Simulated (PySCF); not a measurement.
Stepwise substitution at one centre (In F-NH2). All species are isolated molecules in the gas phase. One relaxed conformer stands for each flexible species; it need not be the lowest. Strings in code marks are SMILES.

The four lowest singlet excitations (Tamm–Dancoff). The numbers are results of r2SCAN-D4/def2-TZVP (PySCF), not measurements. Excitations are Tamm–Dancoff values on a coarser integration grid. The basis has no diffuse functions, so Rydberg states are missing or too high.

```tsv
state	energy (eV)	wavelength (nm)	oscillator strength
S1	4.74	262	0.006
S2	5.05	245	0.063
S3	6.08	204	0.022
S4	6.24	199	0.005
```

Q: Identify which member gives these states.
A) `[F][In]([F])[F]`
B) `[NH2][In]([F])[F]`
C) `[NH2][In]([NH2])[F]`
D) `[NH2][In]([NH2])[NH2]`

A: C, `[NH2][In]([NH2])[F]`
